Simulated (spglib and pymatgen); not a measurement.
Space group P4₃2₁2 (No. 96); a = 6.157 Å, b = 6.157 Å, c = 9.343 Å, α = 90.00°, β = 90.00°, γ = 90.00°

| atom | site | symmetry | x | y | z |
|---|---|---|---|---|---|
| Na | 8b | 1 | 0.2533 | 0.4663 | 0.1469 |
| Zn | 8b | 1 | 0.4569 | 0.2553 | 0.3857 |
| O | 4a | ..2 | 0.1793 | 0.1793 | 0.0000 |
| O | 8b | 1 | 0.2570 | 0.0134 | 0.3447 |

The cell is strained by -2 % along [100]; perpendicular directions and fractional coordinates are kept.

### Question
What space group results, and how do the sites split?

### Answer
Orthorhombic, point group 222 (order 4, from 8), Pearson symbol oP28. (No energy is implied.) Sites in one of the equivalent settings:

Space group P2₁2₁2₁ (No. 19); a = 6.0340 Å, b = 6.1572 Å, c = 9.3432 Å, α = β = γ = 90.00°

| atom | site | symmetry | x | y | z |
|---|---|---|---|---|---|
| Na | 4a | 1 | 0.0033 | 0.4663 | 0.0219 |
| Na | 4a | 1 | 0.2163 | 0.2533 | 0.7281 |
| Zn | 4a | 1 | 0.0053 | 0.4569 | 0.4893 |
| Zn | 4a | 1 | 0.2069 | 0.2553 | 0.2607 |
| O | 4a | 1 | 0.4293 | 0.3207 | 0.1250 |
| O | 4a | 1 | 0.0070 | 0.0134 | 0.2197 |
| O | 4a | 1 | 0.2634 | 0.2430 | 0.4697 |

Coordinates from mp-554845 of the Materials Project (computed, not measured). By spglib and pymatgen, symprec 0.01 Å.
